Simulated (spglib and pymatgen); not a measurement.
Space group P2₁3 (No. 198); a = b = c = 9.4924 Å, α = β = γ = 90.00°

| atom | site | symmetry | x | y | z |
|---|---|---|---|---|---|
| K | 4a | .3. | 0.0601 | 0.0601 | 0.0601 |
| K | 4a | .3. | 0.5650 | 0.5650 | 0.5650 |
| K | 4a | .3. | 0.8229 | 0.8229 | 0.8229 |
| Sb | 4a | .3. | 0.2788 | 0.2788 | 0.2788 |
| S | 12b | 1 | 0.0329 | 0.2540 | 0.3489 |

Primitive lattice vectors (Å):
```
9.4924  0.0000  0.0000
0.0000  9.4924  0.0000
0.0000  0.0000  9.4924
```

**Question.** Compute the reciprocal basis b1, b2, b3 (a_i·b_j = 2π δ_ij).

**Answer.** rows in 1/Å:
```
0.6619  0.0000  0.0000
0.0000  0.6619  0.0000
0.0000  0.0000  0.6619
```

Zone volume 0.2900 Å⁻³.

**Question.** Reduce the Γ-centred 4×4×4 Monkhorst–Pack mesh by symmetry and time reversal: how many points are left?

**Answer.** 11 of 64.

Structure: Materials Project mp-1194266, relaxed with DFT. By spglib and pymatgen, symprec 0.01 Å.
